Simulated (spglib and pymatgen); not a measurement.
Simulated powder pattern, Cu Kα1, λ = 1.54056 Å (kinematic, ideal powder, no thermal factors, no anomalous dispersion; the 14 strongest lines at most, above 1 %, up to 2θ = 90°):

```tsv
2θ (°)	I/Imax (%)
26.56	11
29.83	30
30.35	28
32.92	100
35.43	38
35.89	48
37.91	42
54.69	13
56.88	17
57.51	13
60.42	14
61.02	16
73.58	11
89.22	11
```

Question: Pick the candidate that matches the pattern.
(A) LuFeB4, Pbam (No. 55), a = 5.8283 Å, b = 11.2766 Å, c = 3.3225 Å, α = β = γ = 90.00°
(B) Lu6InCo2, Immm (No. 71), a = 9.2174 Å, b = 9.3373 Å, c = 9.6886 Å, α = β = γ = 90.00°
(C) Lu12In2Fe3, I4/mmm (No. 139), a = b = 9.4859 Å, c = 9.2853 Å, α = β = γ = 90.00°
(D) Lu5(In2Pt)2, Pbam (No. 55), a = 7.8892 Å, b = 17.8268 Å, c = 3.5766 Å, α = β = γ = 90.00°

Answer: C, Lu12In2Fe3, I4/mmm (No. 139), a = b = 9.4859 Å, c = 9.2853 Å, α = β = γ = 90.00°

Other candidates: Lu6InCo2, DFT-relaxed, Materials Project mp-1210681; Lu5(In2Pt)2, DFT-relaxed, Materials Project mp-1210805; LuFeB4, DFT-relaxed, Materials Project mp-1191710.

The structure is the DFT-relaxed one (GGA, GGA+U or r2SCAN) of Materials Project entry mp-1211033. (spglib and pymatgen; tolerance 0.01 Å.)
